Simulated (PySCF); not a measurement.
Gas-phase reaction: Ga(CH3)2Cl + 3 GaH2Cl = 2 CH3Cl + 2 GaH3 + 2 GaCl

Method: PySCF energies plus ideal-gas RRHO corrections (1 bar). † marks an energy on the PBE0/def2-TZVP geometry and frequencies; other levels use their own. MP2 and CCSD(T) freeze the core. 6-31G* has spherical d functions here. All species are closed-shell singlets. B3LYP is the form with VWN-RPA correlation. Ga: all electrons, no relativistic terms. Methyl groups turn as free rotors in Ga(CH3)2Cl. Ga(CH3)2Cl, GaH2Cl, GaH3: computed as isolated molecules; such fragments, hydroxides, amides, oligomers or adducts are transient or little studied in the gas. MP2 isn't extrapolated to the basis-set limit; its ΔH°(298 K) is 439.9 kJ in def2-SVP and 431.7 kJ in def2-TZVPP. CCSD(T) isn't extrapolated to the basis-set limit. The harmonic model lacks anharmonicity and excited electronic states, which grow with temperature; levels with a mode under 35 cm⁻¹ are left out.

| level | ΔE electronic, kJ | ΔH°(298 K), kJ | ΔS°(298 K), J/K | ΔG°(2000 K), kJ |
|---|---|---|---|---|
| B3LYP/6-31G* | 278 | 281 | 236 | -150 |
| BLYP/def2-TZVP† | 272 | 274 | 237 | -156 |
| CCSD(T)/def2-SVP† | 390 | 393 | 237 | -37 |
| HF/6-31G* | 332 | 336 | 241 | -103 |
| M06-2X/def2-TZVP† | 396 | 398 | 237 | -32 |
| MP2/def2-TZVPP† | 429 | 432 | 237 | 2 |
| PBE/def2-SVP | 358 | 359 | 235 | -69 |
| PBE/def2-TZVP† | 334 | 336 | 237 | -94 |
| PBE0/def2-TZVP | 366 | 368 | 237 | -62 |
| r2SCAN/def2-TZVP† | 398 | 401 | 237 | -29 |
| ωB97X-V/def2-TZVP† | 387 | 389 | 237 | -41 |
ΔH° is lowest at BLYP/def2-TZVP† and highest at MP2/def2-TZVPP†. No reference value is set beside these.
